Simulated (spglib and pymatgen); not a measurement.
# Ho2S3: one structure

An unreduced description of a crystal follows.

```
Ho2S3
1.0
  -10.04547    -0.17295    -1.25210
    9.26762     7.24405   -14.78812
   -9.78086    -3.81760    -2.87162
Ho S
12 18
Direct
  0.98846   0.32519   0.36733
  0.58686   0.16029   0.86733
  0.55366   0.76619   0.86733
  0.32716   0.47589   0.86733
  0.97276   0.82719   0.86733
  0.60866   0.64649   0.36733
  0.56936   0.26419   0.36733
  0.93346   0.44489   0.86733
  0.68936   0.02539   0.36733
  0.95526   0.93109   0.36733
  0.21496   0.61549   0.36733
  0.85276   0.06599   0.86733
  0.54816   0.12159   0.36733
  0.18486   0.57699   0.86733
  0.94216   0.67709   0.86733
  0.99776   0.47039   0.36733
  0.28216   0.31369   0.86733
  0.35726   0.51439   0.36733
  0.59996   0.41429   0.36733
  0.88396   0.22729   0.86733
  0.66576   0.32819   0.86733
  0.65816   0.86409   0.36733
  0.62466   0.91849   0.86733
  0.99396   0.96979   0.86733
  0.37276   0.01309   0.86733
  0.16936   0.07829   0.36733
  0.54436   0.62099   0.86733
  0.91746   0.17289   0.36733
  0.87636   0.76319   0.36733
  0.25996   0.77769   0.36733
```

Problem. What is the symmetry of this crystal? Give space group, standard cell and sites.

Solution. Monoclinic, point group 2/m, Pearson symbol mP30; the primitive cell holds 30 atoms. Sites, in one of the equivalent choices of origin:

Space group P2₁/m (No. 11); a = 10.125 Å, b = 3.997 Å, c = 17.547 Å, α = 90.00°, β = 98.64°, γ = 90.00°

```json
[
 {"atom": "Ho", "site": "2e", "symmetry": "m", "x": "0.5488", "y": "0.7500", "z": "0.1146"},
 {"atom": "Ho", "site": "2e", "symmetry": "m", "x": "0.5132", "y": "0.2500", "z": "0.6008"},
 {"atom": "Ho", "site": "2e", "symmetry": "m", "x": "0.8121", "y": "0.2500", "z": "0.2795"},
 {"atom": "Ho", "site": "2e", "symmetry": "m", "x": "0.1702", "y": "0.2500", "z": "0.2185"},
 {"atom": "Ho", "site": "2e", "symmetry": "m", "x": "0.1241", "y": "0.7500", "z": "0.4302"},
 {"atom": "Ho", "site": "2e", "symmetry": "m", "x": "0.1886", "y": "0.7500", "z": "0.0203"},
 {"atom": "S", "site": "2e", "symmetry": "m", "x": "0.6325", "y": "0.2500", "z": "0.4687"},
 {"atom": "S", "site": "2e", "symmetry": "m", "x": "0.3187", "y": "0.7500", "z": "0.1816"},
 {"atom": "S", "site": "2e", "symmetry": "m", "x": "0.0488", "y": "0.2500", "z": "0.0759"},
 {"atom": "S", "site": "2e", "symmetry": "m", "x": "0.2897", "y": "0.2500", "z": "0.3686"},
 {"atom": "S", "site": "2e", "symmetry": "m", "x": "0.0069", "y": "0.7500", "z": "0.2680"},
 {"atom": "S", "site": "2e", "symmetry": "m", "x": "0.3622", "y": "0.2500", "z": "0.7175"},
 {"atom": "S", "site": "2e", "symmetry": "m", "x": "0.0520", "y": "0.7500", "z": "0.5753"},
 {"atom": "S", "site": "2e", "symmetry": "m", "x": "0.7308", "y": "0.2500", "z": "0.1272"},
 {"atom": "S", "site": "2e", "symmetry": "m", "x": "0.3843", "y": "0.2500", "z": "0.0326"}
]
```

Structure: Materials Project mp-878, relaxed with DFT. Worked out with spglib and pymatgen to 0.01 Å.
